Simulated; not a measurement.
System: GaP (zincblende (110) film, 3 layers).

The cell holds 6 atoms: 3 Ga and 3 P. Cell: a = 3.854 Å, b = 5.450 Å, c = 31.600 Å, α = 90.0°, β = 90.0°, γ = 90.0°. It derives from GaP. Vacuum lies along c.

```xyz
6
Lattice="3.8541 0.0000 0.0000 0.0000 5.4505 0.0000 0.0000 0.0000 31.6000" Properties=species:S:1:pos:R:3
Ga    0.0000    0.2055   14.2519
P     1.9270    1.3636   13.7052
Ga    1.9270    2.5083   15.8000
P     0.0000    3.8920   15.8000
Ga    0.0000    0.2055   17.3481
P     1.9270    1.3636   17.8948
```

The structure was relaxed with LDA (ions only). The runs that relaxed it are not among those shown. PAW set soft_2, made with PBE.

Gaps computed with an electronic-structure code without a self-energy: LDA 0.29 eV and LDA+SOC 0.29 eV.

Q: What gap should G0W0 on LDA give (6×4×1 mesh, 700 empty bands, screening to 60 eV, default PAW files)?

About 1.14 eV: on its mesh the run moves the gap from 0.29 eV by +0.85 eV. Bands and cutoff are finite, so the gap is not at the basis limit. The miss can reach some tenths of an eV and take either sign; the mesh is an error of its own. In a film the band edges may be surface states, so its gap need not approach the bulk's. At these cutoffs the gaps of films stand short of the band limit, often by tenths of an eV, while the trend with thickness is less touched. The mesh in the plane is coarse for a sheet; gap and any exciton binding can still move on denser ones. The many-body steps are scalar-relativistic: spin-orbit coupling is not in them.

Measured cost of this study's runs, whether or not they are used above (GaP, 6 atoms, k-mesh 6×4×1, cutoff 420 eV), all on 1 × NVIDIA H100 80GB HBM3 (shared by up to 3 runs) with 3 threads of AMD EPYC 7R13 (Zen 3), shared host:

| run | level | empty bands | screening cutoff | frequencies | wall time |
| --- | --- | --- | --- | --- | --- |
| SCF and bands | LDA | – | – | – | 4.7 s |
| G0W0 | LDA | 700 | 60 eV | contour deformation | 59 s |
| SCF and bands | LDA, spin-orbit | – | – | – | 4.4 s |

[Paths, hosts, dates, memory and timing lines, banners, echoed tables and standing remarks are left out of the program output.]

[Logs are printed without paths, hosts, clocks, repeated set-up lines and the standing remarks that a program may print on its own settings, such as how far it seeks lower states.]

[Runs of the session that timed out or met a known fault of the program may be left out.]

[Cells called generated may have been cut or substituted from an entry of the Crystallography Open Database or the Materials Project.]

[Hosts, paths, dates, database ids (printed as entryN), source tags and the programs' standing remarks are cut or masked in the printed files.]
